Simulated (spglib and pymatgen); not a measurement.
Space group R-3m, hexagonal axes (No. 166); a = b = 5.0127 Å, c = 18.1251 Å, α = β = 90.00°, γ = 120.00°

```tsv
atom	site	symmetry	x	y	z
V	3a	-3m	0.0000	0.0000	0.0000
V	6c	3m	0.0000	0.0000	0.2162
Co	18h	.m	0.1704	0.3408	0.1111
Ni	9e	.2/m	0.0000	0.5000	0.0000
```

Task: List all atoms of the conventional cell.

Result: 36 atoms, in fractional coordinates:

| atom | x | y | z |
|---|---|---|---|
| V | 0.0000 | 0.0000 | 0.0000 |
| V | 0.3333 | 0.6667 | 0.6667 |
| V | 0.6667 | 0.3333 | 0.3333 |
| V | 0.0000 | 0.0000 | 0.2162 |
| V | 0.0000 | 0.0000 | 0.7838 |
| V | 0.3333 | 0.6667 | 0.4505 |
| V | 0.3333 | 0.6667 | 0.8829 |
| V | 0.6667 | 0.3333 | 0.1171 |
| V | 0.6667 | 0.3333 | 0.5495 |
| Co | 0.0075 | 0.5037 | 0.2222 |
| Co | 0.1629 | 0.3259 | 0.5556 |
| Co | 0.1629 | 0.8371 | 0.5556 |
| Co | 0.1704 | 0.3408 | 0.1111 |
| Co | 0.1704 | 0.8296 | 0.1111 |
| Co | 0.3259 | 0.1629 | 0.4444 |
| Co | 0.3408 | 0.1704 | 0.8889 |
| Co | 0.4963 | 0.5037 | 0.2222 |
| Co | 0.4963 | 0.9925 | 0.2222 |
| Co | 0.5037 | 0.0075 | 0.7778 |
| Co | 0.5037 | 0.4963 | 0.7778 |
| Co | 0.6592 | 0.8296 | 0.1111 |
| Co | 0.6741 | 0.8371 | 0.5556 |
| Co | 0.8296 | 0.1704 | 0.8889 |
| Co | 0.8296 | 0.6592 | 0.8889 |
| Co | 0.8371 | 0.1629 | 0.4444 |
| Co | 0.8371 | 0.6741 | 0.4444 |
| Co | 0.9925 | 0.4963 | 0.7778 |
| Ni | 0.0000 | 0.5000 | 0.0000 |
| Ni | 0.1667 | 0.3333 | 0.3333 |
| Ni | 0.1667 | 0.8333 | 0.3333 |
| Ni | 0.3333 | 0.1667 | 0.6667 |
| Ni | 0.5000 | 0.0000 | 0.0000 |
| Ni | 0.5000 | 0.5000 | 0.0000 |
| Ni | 0.6667 | 0.8333 | 0.3333 |
| Ni | 0.8333 | 0.1667 | 0.6667 |
| Ni | 0.8333 | 0.6667 | 0.6667 |

Coordinates from mp-1102168 of the Materials Project (computed, not measured). (spglib and pymatgen; tolerance 0.01 Å.)
